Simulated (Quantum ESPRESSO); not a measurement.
## Cl in LiBr: quadrupolar couplings

Host, cell and atoms relaxed with PBE and no dispersion term (field gradients by PBE PAW (JTH datasets; density from pw.x of a modified build of Quantum ESPRESSO, gradients reconstructed from it by a script), 20 Ha, k-mesh 4×4×4 through Γ):

| site | site symmetry | Vzz (10²¹ V/m²) | η_Q | ∣C_Q∣ (MHz) |
|---|---|---|---|---|
| Li (atoms 1, 3, 5, 7) | m-3m | 0 | – | 0 (⁷Li) |
| Br (atoms 2, 4, 6, 8) | m-3m | 0 | – | 0 (⁷⁹Br) |

Its cell: a = b = c = 5.498 Å, α = β = γ = 90.00°.

Changed cell (atom 2 is the new one; 25 Ha, k-mesh 4×4×4 through Γ):

```xyz
8
Lattice="5.4316 0.0000 0.0000 0.0000 5.4316 0.0000 0.0000 0.0000 5.4316" Properties=species:S:1:pos:R:3 pbc="T T T"
Li     0.0000     0.0000     0.0000
Cl     2.7158     0.0000     0.0000
Li     0.0000     2.7158     2.7158
Br     2.7158     2.7158     2.7158
Li     2.7158     0.0000     2.7158
Br     0.0000     0.0000     2.7158
Li     2.7158     2.7158     0.0000
Br     0.0000     2.7158     0.0000
```
The cell was made here from a computed Materials Project entry: one of 4 Br replaced by Cl, cell and atoms relaxed (PBE without dispersion, pw.x of Quantum ESPRESSO, symmetry kept). The parent is LiBr in Fm-3m. The swapped cell is a model, not a known phase. Stability against distortions was not tested.

Quadrupole moments taken as inputs (sizes, barn, from the tables of PySCF and pymatgen): ⁷Li 0.0401, ⁷⁹Br 0.313, ³⁵Cl 0.0817.

Convention: |Vzz| is the largest principal value, η_Q = (Vxx − Vyy)/Vzz, |C_Q| = |eQVzz/h|. Cores are frozen. Against all-electron runs on small test molecules, this scheme's |Vzz| missed by −5 % on Br.

Q: What do the sites of the changed cell show?

A: 
```json
[
 {"site": "Li1 (atoms 1, 5, 7)", "distance to atom 2 (Å)": "2.72", "Vzz (10²¹ V/m²)": "under 0.2", "η_Q": "–", "∣C_Q∣ (MHz)": "under 0.19"},
 {"site": "Cl (atom 2)", "distance to atom 2 (Å)": "–", "Vzz (10²¹ V/m²)": "0", "η_Q": "–", "∣C_Q∣ (MHz)": "0"},
 {"site": "Li2 (atom 3)", "distance to atom 2 (Å)": "4.70", "Vzz (10²¹ V/m²)": "0", "η_Q": "–", "∣C_Q∣ (MHz)": "0"},
 {"site": "Br (atoms 4, 6, 8)", "distance to atom 2 (Å)": "3.84", "Vzz (10²¹ V/m²)": "-0.20", "η_Q": "0.00", "∣C_Q∣ (MHz)": "1.53"}
]
```
The swap repeats in every cell, so this is an ordered compound and not a dilute impurity.
